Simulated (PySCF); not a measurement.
Gas-phase reaction: 3 SF₆ + 2 SF = 5 SF₄

Method: PySCF energies plus ideal-gas RRHO corrections (1 bar). 'Table' is the NASA 1993 thermochemical table (part measured, part estimated). † marks an energy on the PBE0/def2-TZVP geometry and frequencies. Open shells (unrestricted): SF (multiplicity 2); the rest are closed-shell singlets. Spin-orbit splitting is ignored; it lowers the true energy and changes the entropy of SF. The table's entry may be an old estimate for SF, SF₄ (not checked at source).

PBE0/def2-SVP† gives ΔH°(298 K) = -104.9 kJ.

Question: What does M06-2X/def2-TZVP† give, and where does the table lie?

Answer: M06-2X/def2-TZVP†: -171.9 kJ. Table: -180.3 kJ.
